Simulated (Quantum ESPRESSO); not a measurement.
Field gradients of LiBr from a PBE PAW density (pw.x of a modified build of Quantum ESPRESSO, JTH datasets) with the all-electron reconstruction of Petrilli and co-workers, 20 Ha, k-mesh 6×6×4 through Γ:

```yaml
crystal:
  lattice:
    - [4.13987, 0.00000, 0.00000]
    - [-2.06994, 3.58523, 0.00000]
    - [0.00000, 0.00000, 6.69329]
  atoms:
    - { symbol: Li, position: [0.66667, 0.33333, 0.88286] }
    - { symbol: Li, position: [0.33333, 0.66667, 0.38286] }
    - { symbol: Br, position: [0.66667, 0.33333, 0.49812] }
    - { symbol: Br, position: [0.33333, 0.66667, 0.99812] }
```
The cell was made here from a computed Materials Project entry: Li1 and its equivalents moved by 0.04 Å along (0.00, 0.00, 1.00), space group kept. The parent is LiBr in P6₃mc; whether this form has been observed was not checked. Stability against distortions was not tested.

Vzz is the sum of three terms, each taken along its main axis: the smooth valence density, the ions (nucleus and frozen core) with the augmentation charges of all other spheres, and the all-electron minus smooth density in the atom's own sphere. The split hangs on the datasets.  Cores are frozen. Against all-electron runs on small test molecules, this scheme's |Vzz| missed by −5 % on Br.

```json
[
 {"site": "Br (atoms 3, 4)", "smooth valence density": "0.002", "ions and other spheres": "-0.002", "own sphere": "___", "Vzz (a.u.)": "___"}
]
```

Complete the blanks.


- Br (atoms 3, 4), own sphere: -0.021
- Br (atoms 3, 4), Vzz (a.u.): -0.021
